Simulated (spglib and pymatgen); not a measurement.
Space group P2₁/c (No. 14); a = 5.1659 Å, b = 8.7821 Å, c = 8.5414 Å, α = 90.00°, β = 119.24°, γ = 90.00°

| atom | site | symmetry | x | y | z |
|---|---|---|---|---|---|
| Zn | 2a | -1 | 0.0000 | 0.0000 | 0.0000 |
| H | 4e | 1 | 0.4243 | 0.4907 | 0.1466 |
| Se | 4e | 1 | 0.6674 | 0.1838 | 0.2122 |
| O | 4e | 1 | 0.3042 | 0.5880 | 0.1002 |
| O | 4e | 1 | 0.3435 | 0.1443 | 0.0334 |
| O | 4e | 1 | 0.0436 | 0.6367 | 0.3111 |
| O | 4e | 1 | 0.6834 | 0.3664 | 0.2711 |

Generate every atomic position in the conventional cell.

26 atoms, in fractional coordinates:

| atom | x | y | z |
|---|---|---|---|
| Zn | 0.0000 | 0.0000 | 0.0000 |
| Zn | 0.0000 | 0.5000 | 0.5000 |
| H | 0.4243 | 0.0093 | 0.6466 |
| H | 0.4243 | 0.4907 | 0.1466 |
| H | 0.5757 | 0.5093 | 0.8534 |
| H | 0.5757 | 0.9907 | 0.3534 |
| Se | 0.3326 | 0.6838 | 0.2878 |
| Se | 0.3326 | 0.8162 | 0.7878 |
| Se | 0.6674 | 0.1838 | 0.2122 |
| Se | 0.6674 | 0.3162 | 0.7122 |
| O | 0.3042 | 0.5880 | 0.1002 |
| O | 0.3042 | 0.9120 | 0.6002 |
| O | 0.6958 | 0.0880 | 0.3998 |
| O | 0.6958 | 0.4120 | 0.8998 |
| O | 0.3435 | 0.1443 | 0.0334 |
| O | 0.3435 | 0.3557 | 0.5334 |
| O | 0.6565 | 0.6443 | 0.4666 |
| O | 0.6565 | 0.8557 | 0.9666 |
| O | 0.0436 | 0.6367 | 0.3111 |
| O | 0.0436 | 0.8633 | 0.8111 |
| O | 0.9564 | 0.1367 | 0.1889 |
| O | 0.9564 | 0.3633 | 0.6889 |
| O | 0.3166 | 0.6336 | 0.7289 |
| O | 0.3166 | 0.8664 | 0.2289 |
| O | 0.6834 | 0.1336 | 0.7711 |
| O | 0.6834 | 0.3664 | 0.2711 |

Structure: Materials Project mp-24547, relaxed with DFT. Analysis: spglib and pymatgen, 0.01 Å.
